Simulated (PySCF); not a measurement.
Input for PySCF: R-B3LYP/6-31G* on C3H6OSi (SMILES C=C=CO[SiH3]).

```python
from pyscf import gto, scf, dft, mp
from pyscf.data.elements import chemcore

mol = gto.M(
    atom='''
    C     2.01132355    0.50033414    0.61665327
    C     1.15506894    0.28970385   -0.34085852
    C     0.30383508    0.08036082   -1.30887580
    O    -1.01702818   -0.25080122   -1.15553046
    Si   -1.77794947   -0.44531039    0.31257325
    H     2.16176943    1.48898458    1.03982369
    H     2.61057029   -0.30390783    1.03287802
    H     0.59511786    0.15725625   -2.34958120
    H    -3.16905878   -0.79174916   -0.03377228
    H    -1.72933232    0.80891973    1.09681003
    H    -1.14431638   -1.53379078    1.08988001
    ''',
    basis='6-31g*',
    cart=True,
    charge=0, spin=0, verbose=3, max_memory=1800)
mf = dft.RKS(mol, xc='b3lyp')
mf.conv_tol = 1e-8
mf.max_cycle = 100
mf.kernel()
if not mf.converged:
    mf = mf.newton().run(mf.mo_coeff, mf.mo_occ)
```

It printed:

```
converged SCF energy = -482.596541744464
```

The calculation finished and met its thresholds.

Cost: around 8 core-seconds (rough).
